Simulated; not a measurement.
Species: C6H13, charge 0, multiplicity 2. SMILES: [CH2]CC(C)CC
Structure (B3LYP-D3(BJ)/def2-TZVP minimum search):
```xyz
19

C      2.5410     0.0513    -0.5956
C      1.1479     0.4935    -0.8512
C      0.0874    -0.1998     0.0207
C      0.2830     0.1505     1.4961
C     -1.3214     0.1445    -0.4761
C     -2.4472    -0.6088     0.2279
H      3.3831     0.6992    -0.7945
H      2.7497    -0.9774    -0.3303
H      1.0678     1.5796    -0.7237
H      0.8913     0.3100    -1.9081
H      0.2263    -1.2827    -0.0950
H      1.3040    -0.0636     1.8154
H     -0.3935    -0.4108     2.1409
H      0.0994     1.2162     1.6629
H     -1.3710    -0.0642    -1.5493
H     -1.4793     1.2237    -0.3685
H     -2.2968    -1.6893     0.1605
H     -2.5127    -0.3487     1.2852
H     -3.4132    -0.3798    -0.2257
```
Charge 0, spin multiplicity 2.

Wanted: enthalpy of formation at 298 K, in kcal/mol. Set-up: 6-31G* and kin with 6d, 5d where marked; frozen cores in correlated levels; 6-311+G** with 5d; non-relativistic; no dispersion term unless named; spin-orbit terms left out; LANL2DZ all-electron up to Ne; open shells spin-unrestricted. CBS marks a two-point X^-3 extrapolation of the correlation energy; Hartree-Fock from the larger set. The bracket is a focal-point correction in the basis named. Ab initio and DFT rows: single points at B3LYP-D3(BJ) geometries, with unscaled harmonic terms from B3LYP/6-31G* at its own minima, enthalpies of formation by atomisation with measured atoms.

Coupled cluster is a level with limits of its own, used here on species with T1 under 0.025 (0.045 for open shells) and stable references: RI-MP2/CBS(cc-pVTZ,cc-pVQZ)+[CCSD(T)-MP2]/cc-pVTZ.

Value to compare with, RI-MP2/CBS(cc-pVTZ,cc-pVQZ)+[CCSD(T)-MP2]/cc-pVTZ: 10.6 kcal/mol.

```csv
level,program,enthalpy of formation at 298 K (kcal/mol),difference
PBE/STO-3G,unnamed code,-391.8,-402.4
PBE/3-21G,unnamed code,-19.4,-30.0
PBE/LANL2DZ,unnamed code,8.7,-1.9
PBE/6-31G*,unnamed code,-21.7,-32.3
PBE/def2-SVP,unnamed code,-25.9,-36.5
PBE/6-311+G**,unnamed code,-5.9,-16.5
PBE/def2-TZVPD,unnamed code,-10.9,-21.5
```

Among the 6 habitual levels, PBE/STO-3G lies farthest from RI-MP2/CBS(cc-pVTZ,cc-pVQZ)+[CCSD(T)-MP2]/cc-pVTZ (-402.4 kcal/mol) and PBE/LANL2DZ nearest (-1.9); 0 of 6 lie above it, and their mean absolute difference is 86.6 kcal/mol, the median 31.1. One case shows no general order.

The sets are all those run for this method; left out are runs that failed, that the program found above a lower state of the same kind, or whose <S^2> lies over 0.5 above the pure value.
